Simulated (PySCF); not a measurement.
Bonds broken one at a time in the series Si F-Cl. Isolated molecules, 0 K electronic values unless said otherwise. Strings in code marks are SMILES.

These are PBE-D3(BJ)/def2-TZVP // B3LYP-D3(BJ)/def2-TZVP (PySCF) values and carry that method's errors. All candidates: neutral, multiplicity 1. Excitations are Tamm–Dancoff values on a coarser integration grid. The basis has no diffuse functions, so Rydberg states are missing or too high.

| Quantity | Result |
|---|---|
| S1 excitation (TDA) | 6.51 eV |
| LUMO | -1.74 eV |
| HOMO–LUMO gap | 6.37 eV |

### Question
Identify which member has these values.
A. `Cl[Si](Cl)(Cl)Cl`
B. `F[Si](F)(F)F`
C. `F[Si](F)(F)Cl`

### Answer
A, `Cl[Si](Cl)(Cl)Cl`. The others give `F[Si](F)(F)Cl`: 8.34 eV, -0.77 eV, 8.13 eV; `F[Si](F)(F)F`: 10.10 eV, -0.60 eV, 9.98 eV
